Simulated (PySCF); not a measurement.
Gas-phase reaction: GaI3 + H2 = GaI + 2 HI

Energies from PySCF (xtb for GFN2), thermal terms from the rigid-rotor harmonic-oscillator model, ideal gas at 1 bar. † marks an energy on the PBE0/def2-TZVP geometry and frequencies; other levels use their own. CCSD(T) freezes the core. All species are closed-shell singlets. B3LYP is the form with VWN-RPA correlation. I: scalar-relativistic def2 core potential, no spin-orbit coupling. Ga: all electrons, no relativistic terms. CCSD(T) isn't extrapolated to the basis-set limit; its ΔH°(298 K) is 221.4 kJ in def2-SVP and 234.4 kJ in def2-TZVPP. The harmonic model lacks anharmonicity and excited electronic states, which grow with temperature; levels with a mode under 35 cm⁻¹ are left out. Soft modes under 120 cm⁻¹ make the harmonic entropy rough for GaI3.

| level | ΔE electronic, kJ | ΔH°(298 K), kJ | ΔS°(298 K), J/K | ΔG°(2000 K), kJ |
|---|---|---|---|---|
| B3LYP/def2-TZVP† | 192 | 188 | 157 | -99 |
| CCSD(T)/def2-TZVPP† | 238 | 234 | 157 | -52 |
| GFN2-xTB | 186 | 186 | 155 | -96 |
| HF/def2-TZVP† | 215 | 211 | 157 | -76 |
| M06-2X/def2-TZVP† | 258 | 254 | 157 | -33 |
| PBE0/def2-SVP† | 224 | 220 | 157 | -67 |
| LDA/def2-TZVP† | 239 | 235 | 157 | -52 |
ΔH° is lowest at GFN2-xTB and highest at M06-2X/def2-TZVP†. No reference value is set beside these.
